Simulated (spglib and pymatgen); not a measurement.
**Zr₅SiSn₃ in P6₃/mcm**

Space group P6₃/mcm (No. 193); a = b = 8.6806 Å, c = 5.8748 Å, α = β = 90.00°, γ = 120.00°

```csv
atom,site,symmetry,x,y,z
Zr,4d,3.2,0.3333,0.6667,0.0000
Zr,6g,m2m,0.2575,0.2575,0.2500
Si,2b,-3.m,0.0000,0.0000,0.0000
Sn,6g,m2m,0.6051,0.6051,0.2500
```

In the conventional cell, repeated periodically, the Si atom at (0.0000, 0.0000, 0.0000) of the first cell is replaced by Sc; no atom relaxes.

Problem. Give the symmetry of the changed crystal and its independent sites.

Solution. Trigonal, point group -3m (order 12, from 24), Pearson symbol hP18. Sites in one of the equivalent settings:

Space group P-31m (No. 162); a = b = 8.681 Å, c = 5.875 Å, α = β = 90.00°, γ = 120.00°

| atom | site | symmetry | x | y | z |
|---|---|---|---|---|---|
| Zr | 2d | 3.2 | 0.3333 | 0.6667 | 0.5000 |
| Zr | 2c | 3.2 | 0.3333 | 0.6667 | 0.0000 |
| Zr | 6k | ..m | 0.2575 | 0.2575 | 0.2500 |
| Si | 1b | -3.m | 0.0000 | 0.0000 | 0.5000 |
| Sc | 1a | -3.m | 0.0000 | 0.0000 | 0.0000 |
| Sn | 6k | ..m | 0.6051 | 0.6051 | 0.2500 |

Structure: Materials Project mp-1106020, relaxed with DFT. Analysis: spglib and pymatgen, 0.01 Å.
